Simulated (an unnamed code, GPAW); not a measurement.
# Ta2NCl2 MXene bilayer, AA in an electric field, part 2 of 2

Wanted: the out-of-plane polarisability of Ta2NCl2 MXene bilayer, AA.

GPAW 26.7.0 and the unnamed code; unnamed-code plane waves; layer without images along its normal, relaxation of atoms and in-plane cell, with D3(BJ) dispersion (the session's first sound run).

So far. Step 2 (Relaxing the atoms): The relaxation lowered the energy of the cell by 0.268 eV.

### 3. The slab's potential

With the geometry fixed, the planar mean of the potential gives the vacuum level on each side.

This step: GPAW, PAW setups; slab in vacuum (GPAW 26.7.0).

The cell differs from the one that the last finished run ended in (c 54.236 → 29.870 Å).

Contents of run.py:

```python
import json
import numpy as np
from ase import Atoms
from gpaw import GPAW, PW

slab = Atoms(
    ['Cl', 'Ta', 'N', 'Ta', 'Cl', 'Cl', 'Ta', 'N', 'Ta', 'Cl'],
    positions=[
        [-0.00000, 1.75728, 7.00000],
        [1.52185, 0.87864, 8.84817],
        [-0.00000, 0.00000, 10.20568],
        [-0.00000, 1.75728, 11.56162],
        [1.52185, 0.87864, 13.40305],
        [-0.00000, 1.75728, 16.46662],
        [1.52185, 0.87864, 18.30805],
        [0.00000, -0.00000, 19.66399],
        [-0.00000, 1.75728, 21.02150],
        [1.52185, 0.87864, 22.86967]],
    cell=[[3.04371, -0.0, -0.0], [-1.52185, 2.63593, -0.0], [-0.0, -0.0, 29.8697]],
    pbc=[True, True, False],
    magmoms=[0.0, 1.0, 0.0, 1.0, 0.0, -0.0, -1.0, -0.0, -1.0, -0.0])

slab.calc = GPAW(mode=PW(500), xc='PBE', kpts={'size': (12, 12, 1), 'gamma': True},
                 occupations={'name': 'fermi-dirac', 'width': 0.05}, nbands='140%',
                 convergence={'density': 1e-05}, maxiter=200,
                 poissonsolver={'dipolelayer': 'xy'},
                 symmetry={'tolerance': 1e-3}, txt='slab.txt')
result = {}
energy = slab.get_potential_energy()
fermi = slab.calc.get_fermi_level()
v = slab.calc.get_electrostatic_potential().mean((0, 1)) - fermi
n = slab.calc.get_pseudo_density().mean((0, 1))
L = slab.cell[2, 2]
z = np.arange(len(v)) * L / len(v)
low, high = slab.positions[:, 2].min(), slab.positions[:, 2].max()
below, above = np.interp([low - 4.8, high + 4.8], z, v)
slopes = [np.interp(x, z, np.gradient(v, z)) for x in (low - 4.8, high + 4.8)]
eps = np.array([[slab.calc.get_eigenvalues(k, s) for k in range(len(slab.calc.get_ibz_k_points()))]
                for s in range(slab.calc.get_number_of_spins())]) - fermi
top, bottom = eps[eps < 0].max(), eps[eps > 0].min()
dipole = slab.get_dipole_moment()[2]
print(f'energy {energy:.4f} eV, Fermi level {fermi:.4f} eV, dipole {dipole:.5f} e A')
print(f'potential 4.8 A off the faces, from the Fermi level: lower {below:.4f} eV, upper {above:.4f} eV')
print(f'slope of the potential there: lower {slopes[0]:.5f}, upper {slopes[1]:.5f} eV/A')
print(f'nearest levels on the mesh: {top:.4f} and {bottom:.4f} eV')
print('magnetic moment', round(slab.get_magnetic_moment(), 3))
result.update(energy=energy, fermi=fermi, dipole=dipole, below=below, above=above, slopes=slopes, edges=[top, bottom],
              z=z.tolist(), v=v.tolist(), n=n.tolist(), positions=slab.positions.tolist(),
              forces=slab.get_forces(apply_constraint=False).tolist(), moments=slab.get_magnetic_moments().tolist())
json.dump(result, open('result.json', 'w'))
```

The run is started by

```bash
$ OMP_NUM_THREADS=1 OPENBLAS_NUM_THREADS=1 python run.py
```

The program printed:

```text
energy -69.7525 eV, Fermi level 5.7254 eV, dipole 0.00002 e A
potential 4.8 A off the faces, from the Fermi level: lower 3.6111 eV, upper 3.6114 eV
slope of the potential there: lower -0.00032, upper 0.00030 eV/A
nearest levels on the mesh: -0.0170 and 0.0242 eV
magnetic moment 0.0
```

Numbers from this step:

- dipole along the normal: 1.97e-5 e·Å
- levels nearest the Fermi level on the mesh: -0.01700, 0.02423 eV from the Fermi level
- upper work function: 3.611 eV
- lower work function: 3.611 eV
- sum of the site moments: 0 μB

The electrostatic potential energy of an electron (without an applied field's), less the Fermi level, planar mean oscillates, so the rows of the table below give means over windows of 1 Å about each position, cut where the curve ends. Its maxima inside the range that stand out by 2 % of the span (Å: eV): 7.7: -5.20, 9.8: -8.10, 10.6: -8.00, 12.6: -5.28, 14.9: 2.90, 17.3: -5.28, 19.2: -8.00, 20.2: -8.05, 22.1: -5.20. Its minima: 7.0: -22.5, 8.9: -26.1, 10.2: -14.3, 11.6: -26.1, 13.4: -22.4, 16.4: -22.4, 18.3: -26.1, 19.7: -14.3, 21.0: -26.1, 22.9: -22.5.

The electrostatic potential energy of an electron (without an applied field's), less the Fermi level, planar mean by z; means over each step:

z (Å), electrostatic potential energy of an electron (without an applied field's), less the Fermi level, planar mean (eV) and a bar from the least value:
```
        0        3.6 ##############################
        1        3.6 ##############################
        2        3.6 ##############################
        3        3.6 ##############################
        4        3.6 ##############################
        5        3.5 ##############################
        6        0.7 ###########################
        7      -15.7 #######
        8       -9.3 ###############
        9      -21.0 #
       10      -10.9 #############
       11      -14.8 ########
       12      -16.7 ######
       13      -12.7 ###########
       14       -6.1 ##################
       15        2.5 #############################
       16       -9.2 ###############
       17      -10.8 #############
       18      -19.0 ###
       19      -13.0 ##########
       20      -11.1 ############
       21      -21.6 
       22       -8.4 ################
       23      -15.0 ########
       24        1.7 ############################
       25        3.5 ##############################
       26        3.6 ##############################
       27        3.6 ##############################
       28        3.6 ##############################
       29        3.6 ##############################
```

The pseudo valence density, planar mean oscillates, so the rows of the table below give means over windows of 1.49 Å about each position, cut where the curve ends. Its maxima inside the range that stand out by 2 % of the span (Å: e/Å³): 7.3: 0.625, 8.8: 1.45, 10.3: 0.740, 11.6: 1.48, 13.1: 0.620, 16.8: 0.620, 18.3: 1.48, 19.6: 0.740, 21.1: 1.45, 22.6: 0.625. Its minima: 8.0: 0.372, 9.5: 0.564, 10.8: 0.549, 12.5: 0.368, 14.9: 0.0381, 17.4: 0.368, 19.0: 0.549, 20.3: 0.564, 21.8: 0.372.

Pseudo valence density, planar mean against z; means over each step:

```csv
z (Å),"pseudo valence density, planar mean (e/Å³)"
2.23,3.2e-6
3.72,1.7e-4
5.21,0.0212
6.70,0.456
8.19,0.739
9.68,0.775
11.17,0.943
12.66,0.534
14.15,0.295
15.64,0.270
17.13,0.521
18.62,0.952
20.11,0.746
21.60,0.774
23.09,0.474
24.58,0.0276
26.07,2.2e-4
27.56,3.8e-6
```

Force by atom:

```csv
atom,x (eV/Å),y (eV/Å),z (eV/Å),size
Cl1,0.000,0.000,-0.130,0.130
Ta2,0.000,0.000,-0.124,0.124
N3,0.000,0.000,0.011,0.011
Ta4,0.000,0.000,0.046,0.046
Cl5,0.000,0.000,0.028,0.028
Cl6,0.000,0.000,-0.028,0.028
Ta7,0.000,0.000,-0.045,0.045
N8,0.000,0.000,-0.011,0.011
Ta9,0.000,0.000,0.124,0.124
Cl10,0.000,0.000,0.130,0.130
```

The potential is flat to 3.2e-4 eV/Å where it is read, so the vacuum is wide enough. The geometry is the other program's minimum (found with a dispersion term); here the largest force on a free atom is 0.13 eV/Å.

### 4. Field on

A uniform field along the normal polarises the slab; the atoms stay fixed, so this is the electronic response alone.

Edit run.py of step 3 so:

```diff
@@ -4,2 +4,3 @@
 from gpaw import GPAW, PW
+from gpaw.external import ConstantElectricField
 
@@ -26,2 +27,3 @@
                  poissonsolver={'dipolelayer': 'xy'},
+                 external=ConstantElectricField(-0.2, [0, 0, 1]),
                  symmetry={'tolerance': 1e-3}, txt='slab.txt')
```

The program printed:

```text
energy -69.7681 eV, Fermi level 5.7239 eV, dipole -0.15658 e A
potential 4.8 A off the faces, from the Fermi level: lower 1.8491 eV, upper 5.3807 eV
slope of the potential there: lower -0.00028, upper 0.00036 eV/A
nearest levels on the mesh: -0.0106 and 0.0241 eV
magnetic moment 0.0
```

Numbers from this step:

```yaml
dipole_along_the_normal: -0.1566 e·Å
levels_nearest_the_fermi_level_on_the_mesh: -0.01064, 0.02411 eV from the Fermi level
potential_below_the_slab_the_applied_field_s_own_ramp_left_out: 1.849 eV from the Fermi level
potential_above_the_slab_the_applied_field_s_own_ramp_left_out: 5.381 eV from the Fermi level
```

The electrostatic potential energy of an electron (without an applied field's), less the Fermi level, planar mean oscillates, so the rows of the table below give means over windows of 1 Å about each position, cut where the curve ends. Its maxima inside the range that stand out by 2 % of the span (Å: eV): 7.7: -6.62, 9.8: -9.12, 10.6: -8.86, 12.6: -5.75, 14.9: 2.90, 17.3: -4.82, 19.2: -7.15, 20.2: -7.00, 22.1: -3.79, 28.7: 5.38. Its minima: 7.0: -24.1, 8.9: -27.3, 10.2: -15.3, 11.6: -26.8, 13.4: -22.7, 16.4: -22.1, 18.3: -25.4, 19.7: -13.4, 21.0: -24.8, 22.9: -21.0.

The electrostatic potential energy of an electron (without an applied field's), less the Fermi level, planar mean by z; means over each step:

```csv
z (Å),"electrostatic potential energy of an electron (without an applied field's), less the Fermi level, planar mean (eV)"
0,2.52
1,1.85
2,1.85
3,1.85
4,1.84
5,1.75
6,-1.02
7,-17.3
8,-10.7
9,-22.2
10,-11.9
11,-15.6
12,-17.3
13,-13.1
14,-6.28
15,2.54
16,-8.96
17,-10.3
18,-18.4
19,-12.1
20,-10.1
21,-20.4
22,-6.96
23,-13.4
24,3.43
25,5.29
26,5.37
27,5.38
28,5.38
29,5.37
```

Force by atom:

```csv
atom,x (eV/Å),y (eV/Å),z (eV/Å),size
Cl1,0.000,0.000,-0.104,0.104
Ta2,0.000,0.000,-0.153,0.153
N3,0.000,0.000,0.012,0.012
Ta4,0.000,0.000,0.046,0.046
Cl5,0.000,0.000,0.029,0.029
Cl6,0.000,0.000,-0.028,0.028
Ta7,0.000,0.000,-0.045,0.045
N8,0.000,0.000,-0.009,0.009
Ta9,0.000,0.000,0.096,0.096
Cl10,0.000,0.000,0.158,0.158
```

The dipole is now -0.157 e Å, against 2.0e-5 in the run without a field.

### 5. In a field

Edit run.py of step 4 so:

```diff
@@ -27,3 +27,3 @@
                  poissonsolver={'dipolelayer': 'xy'},
-                 external=ConstantElectricField(-0.2, [0, 0, 1]),
+                 external=ConstantElectricField(-0.1, [0, 0, 1]),
                  symmetry={'tolerance': 1e-3}, txt='slab.txt')
```

The program printed:

```text
energy -69.7564 eV, Fermi level 5.7249 eV, dipole -0.07825 e A
potential 4.8 A off the faces, from the Fermi level: lower 2.7301 eV, upper 4.4949 eV
slope of the potential there: lower -0.00031, upper 0.00037 eV/A
nearest levels on the mesh: -0.0135 and 0.0242 eV
magnetic moment 0.0
```

Numbers from this step:

```yaml
dipole_along_the_normal: -0.07825 e·Å
levels_nearest_the_fermi_level_on_the_mesh: -0.01351, 0.02420 eV from the Fermi level
potential_below_the_slab_the_applied_field_s_own_ramp_left_out: 2.730 eV from the Fermi level
potential_above_the_slab_the_applied_field_s_own_ramp_left_out: 4.495 eV from the Fermi level
```

The electrostatic potential energy of an electron (without an applied field's), less the Fermi level, planar mean oscillates, so the rows of the table below give means over windows of 1 Å about each position, cut where the curve ends. Its maxima inside the range that stand out by 2 % of the span (Å: eV): 7.7: -5.91, 9.8: -8.61, 10.6: -8.43, 12.6: -5.52, 14.9: 2.90, 17.3: -5.05, 19.2: -7.57, 20.2: -7.52, 22.1: -4.50, 29.1: 4.50. Its minima: 7.0: -23.3, 8.9: -26.7, 10.2: -14.8, 11.6: -26.4, 13.4: -22.5, 16.4: -22.2, 18.3: -25.8, 19.7: -13.9, 21.0: -25.5, 22.9: -21.8.

Electrostatic potential energy of an electron (without an applied field's), less the Fermi level, planar mean against z; means over each step:

```csv
z (Å),"electrostatic potential energy of an electron (without an applied field's), less the Fermi level, planar mean (eV)"
0,3.06
1,2.73
2,2.73
3,2.73
4,2.72
5,2.62
6,-0.164
7,-16.5
8,-9.98
9,-21.6
10,-11.4
11,-15.2
12,-17.0
13,-12.9
14,-6.18
15,2.53
16,-9.06
17,-10.5
18,-18.7
19,-12.6
20,-10.6
21,-21.0
22,-7.66
23,-14.2
24,2.57
25,4.41
26,4.49
27,4.49
28,4.49
29,4.49
```

Force by atom:

```csv
atom,x (eV/Å),y (eV/Å),z (eV/Å),size
Cl1,0.000,0.000,-0.117,0.117
Ta2,0.000,0.000,-0.139,0.139
N3,0.000,0.000,0.011,0.011
Ta4,0.000,0.000,0.045,0.045
Cl5,0.000,0.000,0.028,0.028
Cl6,0.000,0.000,-0.028,0.028
Ta7,0.000,0.000,-0.045,0.045
N8,0.000,0.000,-0.011,0.011
Ta9,0.000,0.000,0.109,0.109
Cl10,0.000,0.000,0.144,0.144
```

The dipole is now -0.0782 e Å, against 2.0e-5 in the run without a field.

### 6. Field on

Edit run.py of step 5 so:

```diff
@@ -27,3 +27,3 @@
                  poissonsolver={'dipolelayer': 'xy'},
-                 external=ConstantElectricField(-0.1, [0, 0, 1]),
+                 external=ConstantElectricField(-0.05, [0, 0, 1]),
                  symmetry={'tolerance': 1e-3}, txt='slab.txt')
```

The program printed:

```text
energy -69.7535 eV, Fermi level 5.7253 eV, dipole -0.03914 e A
potential 4.8 A off the faces, from the Fermi level: lower 3.1700 eV, upper 4.0528 eV
slope of the potential there: lower -0.00028, upper 0.00031 eV/A
nearest levels on the mesh: -0.0155 and 0.0242 eV
magnetic moment 0.0
```

### 7. Field on

Edit run.py of step 6 so:

```diff
@@ -27,3 +27,3 @@
                  poissonsolver={'dipolelayer': 'xy'},
-                 external=ConstantElectricField(-0.05, [0, 0, 1]),
+                 external=ConstantElectricField(0.05, [0, 0, 1]),
                  symmetry={'tolerance': 1e-3}, txt='slab.txt')
```

The program printed:

```text
energy -69.7535 eV, Fermi level 5.7252 eV, dipole 0.03909 e A
potential 4.8 A off the faces, from the Fermi level: lower 4.0525 eV, upper 3.1709 eV
slope of the potential there: lower -0.00035, upper 0.00029 eV/A
nearest levels on the mesh: -0.0149 and 0.0242 eV
magnetic moment 0.0
```

The electrostatic potential energy of an electron (without an applied field's), less the Fermi level, planar mean oscillates, so the rows of the table below give means over windows of 1 Å about each position, cut where the curve ends. Its maxima inside the range that stand out by 2 % of the span (Å: eV): 7.7: -4.85, 9.8: -7.84, 10.6: -7.79, 12.6: -5.17, 14.9: 2.90, 17.3: -5.40, 19.2: -8.22, 20.2: -8.31, 22.1: -5.56. Its minima: 7.0: -22.2, 8.9: -25.8, 10.2: -14.1, 11.6: -25.9, 13.4: -22.3, 16.4: -22.4, 18.3: -26.3, 19.7: -14.6, 21.0: -26.4, 22.9: -22.9.

The electrostatic potential energy of an electron (without an applied field's), less the Fermi level, planar mean by z; means over each step:

z (Å), electrostatic potential energy of an electron (without an applied field's), less the Fermi level, planar mean (eV) and a bar from the least value:
```
        0        3.9 ##############################
        1        4.1 ##############################
        2        4.1 ##############################
        3        4.1 ##############################
        4        4.0 ##############################
        5        3.9 ##############################
        6        1.1 ###########################
        7      -15.3 ########
        8       -9.0 ###############
        9      -20.7 #
       10      -10.6 #############
       11      -14.6 ########
       12      -16.5 ######
       13      -12.6 ###########
       14       -6.0 ##################
       15        2.5 ############################
       16       -9.2 ###############
       17      -10.9 #############
       18      -19.2 ###
       19      -13.2 ##########
       20      -11.4 ############
       21      -21.9 
       22       -8.7 ###############
       23      -15.4 ########
       24        1.3 ###########################
       25        3.1 #############################
       26        3.2 #############################
       27        3.2 #############################
       28        3.2 #############################
       29        3.2 #############################
```

### 8. In a field

Edit run.py of step 7 so:

```diff
@@ -27,3 +27,3 @@
                  poissonsolver={'dipolelayer': 'xy'},
-                 external=ConstantElectricField(0.05, [0, 0, 1]),
+                 external=ConstantElectricField(0.1, [0, 0, 1]),
                  symmetry={'tolerance': 1e-3}, txt='slab.txt')
```

The program printed:

```text
energy -69.7564 eV, Fermi level 5.7250 eV, dipole 0.07827 e A
potential 4.8 A off the faces, from the Fermi level: lower 4.4948 eV, upper 2.7295 eV
slope of the potential there: lower -0.00032, upper 0.00028 eV/A
nearest levels on the mesh: -0.0138 and 0.0242 eV
magnetic moment -0.0
```

The dipole is now 0.0783 e Å, against 2.0e-5 in the run without a field.

### 9. Field on

Edit run.py of step 8 so:

```diff
@@ -27,3 +27,3 @@
                  poissonsolver={'dipolelayer': 'xy'},
-                 external=ConstantElectricField(0.1, [0, 0, 1]),
+                 external=ConstantElectricField(0.2, [0, 0, 1]),
                  symmetry={'tolerance': 1e-3}, txt='slab.txt')
```

The program printed:

```text
energy -69.7681 eV, Fermi level 5.7239 eV, dipole 0.15641 e A
potential 4.8 A off the faces, from the Fermi level: lower 5.3786 eV, upper 1.8510 eV
slope of the potential there: lower -0.00036, upper 0.00028 eV/A
nearest levels on the mesh: -0.0091 and 0.0240 eV
magnetic moment -0.0
```

The electrostatic potential energy of an electron (without an applied field's), less the Fermi level, planar mean oscillates, so the rows of the table below give means over windows of 1 Å about each position, cut where the curve ends. Its maxima inside the range that stand out by 2 % of the span (Å: eV): 1.1: 5.38, 7.7: -3.79, 9.8: -7.07, 10.6: -7.15, 12.6: -4.82, 14.9: 2.90, 17.3: -5.75, 19.2: -8.86, 20.2: -9.09, 22.1: -6.62. Its minima: 7.0: -21.0, 8.9: -24.8, 10.2: -13.4, 11.6: -25.4, 13.4: -22.1, 16.4: -22.7, 18.3: -26.8, 19.7: -15.3, 21.0: -27.3, 22.9: -24.1.

Table of electrostatic potential energy of an electron (without an applied field's), less the Fermi level, planar mean by z; means over each step:

```csv
z (Å),"electrostatic potential energy of an electron (without an applied field's), less the Fermi level, planar mean (eV)"
0,4.71
1,5.38
2,5.38
3,5.38
4,5.37
5,5.26
6,2.39
7,-14.2
8,-7.92
9,-19.8
10,-9.88
11,-14.0
12,-16.1
13,-12.3
14,-5.90
15,2.51
16,-9.38
17,-11.2
18,-19.6
19,-13.8
20,-12.1
21,-22.8
22,-9.75
23,-16.5
24,-2.6e-4
25,1.78
26,1.85
27,1.85
28,1.85
29,1.86
```

The dipole is now 0.156 e Å, against 2.0e-5 in the run without a field.

### 10. In a field

Edit run.py of step 9 so:

```diff
@@ -27,3 +27,3 @@
                  poissonsolver={'dipolelayer': 'xy'},
-                 external=ConstantElectricField(0.2, [0, 0, 1]),
+                 external=ConstantElectricField(0.3, [0, 0, 1]),
                  symmetry={'tolerance': 1e-3}, txt='slab.txt')
```

The program printed:

```text
energy -69.7877 eV, Fermi level 5.7220 eV, dipole 0.23488 e A
potential 4.8 A off the faces, from the Fermi level: lower 6.2684 eV, upper 0.9709 eV
slope of the potential there: lower -0.00043, upper 0.00028 eV/A
nearest levels on the mesh: -0.0067 and 0.0239 eV
magnetic moment -0.0
```

The dipole is now 0.235 e Å, against 2.0e-5 in the run without a field.

### 11. The series

The members are put on one axis.

This step: induced dipole against applied field (GPAW 26.7.0).

Dipole along the normal against field:

```csv
field (V/Å),dipole along the normal (e·Å)
-0.200,-0.157
-0.100,-0.0782
-0.050,-0.0391
0.000,2.0e-5
0.050,0.0391
0.100,0.0783
0.200,0.156
0.300,0.235
```

### 12. Results

```yaml
work_function_both_faces: 3.61 eV
dipole_along_the_normal: 2.0e-5 e Å, near the numerical noise
induced_dipole_per_field: 0.783 e Å per V/Å
out_of_plane_polarisability_per_area_alpha_eps_0_a: 17.7 Å
```

The field induces 0.783 e Å per V/Å, a polarisable thickness α/(ε0 A) of 17.7 Å beside 15.9 Å between the outermost nuclei. A perfect conductor would give the distance between its two image planes; a dielectric of thickness t gives t(1 - 1/ε). The induced dipole is linear in the field over this range. The starting lattice was a guess from atomic radii; the relaxation moved it by -4 %. The layers' spacing was relaxed with a D3(BJ) dispersion term, which the later single points do not need. One magnetic start was tried; another order may lie lower. The layer's cell and atoms come from the relaxation; spin-orbit coupling and temperature are left out.

[Logs are printed without paths, hosts, clocks, repeated set-up lines and the standing remarks that a program may print on its own settings, such as how far it seeks lower states.]

[Hosts, paths, dates, database ids (printed as entryN), source tags and the programs' standing remarks are cut or masked in the printed files.]
